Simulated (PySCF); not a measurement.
Gas-phase reaction: MoOF₄ + 2 FO → MoF₆ + O₃

Energies from PySCF, thermal terms from the rigid-rotor harmonic-oscillator model, ideal gas at 1 bar. † marks an energy on the PBE0/def2-TZVP geometry and frequencies; other levels use their own. MP2 and CCSD(T) freeze the core. Open shells (unrestricted): FO (multiplicity 2, electronic degeneracy 4); the rest are closed-shell singlets. Spin-orbit splitting is ignored; it lowers the true energy and changes the entropy of FO. Mo: scalar-relativistic def2 core potential, no spin-orbit coupling. MP2 isn't extrapolated to the basis-set limit; its ΔH°(298 K) is -343.0 kJ in def2-SVP and -370.2 kJ in def2-TZVPP. CCSD(T) isn't extrapolated to the basis-set limit. The harmonic model lacks anharmonicity and excited electronic states, which grow with temperature; levels with a mode under 35 cm⁻¹ are left out. Strong static correlation: O₃. Soft modes under 120 cm⁻¹ make the harmonic entropy rough for MoOF₄, MoF₆. Warning, large T1 diagnostic: MoF₆, MoOF₄, O₃ (CCSD(T)/def2-SVP†).

```
level               ΔE electronic, kJ  ΔH°(298 K), kJ  ΔS°(298 K), J/K  ΔG°(1200 K), kJ
------------------  -----------------  --------------  ---------------  ---------------
BLYP/def2-TZVP†                  -346            -339             -182             -124
CCSD(T)/def2-SVP†                -290            -283             -182              -67
HF/def2-TZVP†                      -1               6             -182              222
MP2/def2-SVP†                    -350            -343             -182             -127
PBE/def2-SVP                     -408            -402             -182             -186
PBE/def2-TZVP†                   -376            -369             -182             -154
ωB97X-V/def2-TZVP†               -297            -290             -182              -74
```
ΔH° is lowest at PBE/def2-SVP and highest at HF/def2-TZVP†. No reference value is set beside these.
